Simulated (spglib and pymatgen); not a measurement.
Simulated powder pattern, Cu Kα, λ = 1.54184 Å (kinematic, ideal powder, no thermal factors, no anomalous dispersion; the 14 strongest lines at most, above 1 %, up to 2θ = 90°):

```tsv
2θ (°)	I/Imax (%)
26.60	16
28.55	19
35.44	44
36.41	29
39.42	100
40.38	40
41.25	78
59.09	22
62.94	13
63.63	17
64.21	24
65.93	23
80.24	12
83.30	10
```

Q: Pick the candidate that matches the pattern.
A) TaBRu, Pmma (No. 51), a = 10.8224 Å, b = 3.1479 Å, c = 6.3143 Å, α = β = γ = 90.00°
B) Ta2B2Os, P4/mnc (No. 128), a = b = 5.9093 Å, c = 6.9103 Å, α = β = γ = 90.00°
C) Ta7(B4Ru3)2, P6/m (No. 175), a = b = 9.5393 Å, c = 3.1040 Å, α = β = 90.00°, γ = 120.00°
D) Ta5Ga3B, P6₃/mcm (No. 193), a = b = 7.7379 Å, c = 5.3089 Å, α = β = 90.00°, γ = 120.00°

A: D, Ta5Ga3B, P6₃/mcm (No. 193), a = b = 7.7379 Å, c = 5.3089 Å, α = β = 90.00°, γ = 120.00°

Other candidates: Ta2B2Os, DFT-relaxed, Materials Project mp-1189186; TaBRu, DFT-relaxed, Materials Project mp-1205358; Ta7(B4Ru3)2, DFT-relaxed, Materials Project mp-1191981.

Coordinates from mp-1208348 of the Materials Project (computed, not measured). Worked out with spglib and pymatgen to 0.01 Å.
